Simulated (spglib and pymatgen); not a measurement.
Space group P-1 (No. 2); a = 7.2173 Å, b = 7.2267 Å, c = 10.9489 Å, α = 87.87°, β = 71.75°, γ = 72.64°

| atom | site | symmetry | x | y | z |
|---|---|---|---|---|---|
| Rb | 1a | -1 | 0.0000 | 0.0000 | 0.0000 |
| Rb | 2i | 1 | 0.1682 | 0.0234 | 0.6012 |
| In | 1e | -1 | 0.5000 | 0.5000 | 0.0000 |
| I | 2i | 1 | 0.0255 | 0.5280 | 0.8110 |
| I | 2i | 1 | 0.5555 | 0.0444 | 0.8105 |
| I | 2i | 1 | 0.4140 | 0.4474 | 0.3602 |
| O | 2i | 1 | 0.1705 | 0.5399 | 0.0504 |
| O | 2i | 1 | 0.0430 | 0.5502 | 0.3208 |
| O | 2i | 1 | 0.0828 | 0.2077 | 0.1843 |
| O | 2i | 1 | 0.4303 | 0.8127 | 0.0549 |
| O | 2i | 1 | 0.2904 | 0.1559 | 0.8137 |
| O | 2i | 1 | 0.3073 | 0.8434 | 0.3262 |
| O | 2i | 1 | 0.5273 | 0.3951 | 0.1825 |
| O | 2i | 1 | 0.6624 | 0.4298 | 0.3824 |
| O | 2i | 1 | 0.4078 | 0.2007 | 0.3963 |

Primitive lattice vectors (Å):
```
 7.2173   0.0000   0.0000
 2.1562   6.8976   0.0000
 3.4280  -0.6443  10.3784
```

Q: Give the reciprocal lattice vectors (with 2π) and the volume of the Brillouin zone.

A: rows in 1/Å:
```
 0.8706  -0.2721  -0.3045
 0.0000   0.9109   0.0566
 0.0000   0.0000   0.6054
```

Zone volume 0.4801 Å⁻³.

Q: How many irreducible k-points remain of a Γ-centred 4×4×4 mesh, with time reversal?

A: 36 of 64.

Coordinates from mp-1192770 of the Materials Project (computed, not measured). Worked out with spglib and pymatgen to 0.01 Å.
